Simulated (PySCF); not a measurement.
Ligand exchange on a metal centre used in film growth or etching (Zr OCH3-SH). Isolated molecules, 0 K electronic values unless said otherwise. One relaxed conformer stands for each flexible species; it need not be the lowest.

Method: TPSSh-D3(BJ)/def2-TZVP // PBE-D3(BJ)/def2-SVP in PySCF. All candidates: neutral, multiplicity 1. 

- HOMO = -6.71 eV
- LUMO = -0.08 eV
- HOMO–LUMO gap = 6.63 eV

Q: Say which member has these values.
A. [Zr(OCH3)4]
B. [Zr(OCH3)3(SH)]
C. [Zr(OCH3)(SH)3]

A: A, [Zr(OCH3)4]. The others give [Zr(OCH3)3(SH)]: -6.18 eV, -0.84 eV, 5.34 eV; [Zr(OCH3)(SH)3]: -6.83 eV, -2.25 eV, 4.58 eV
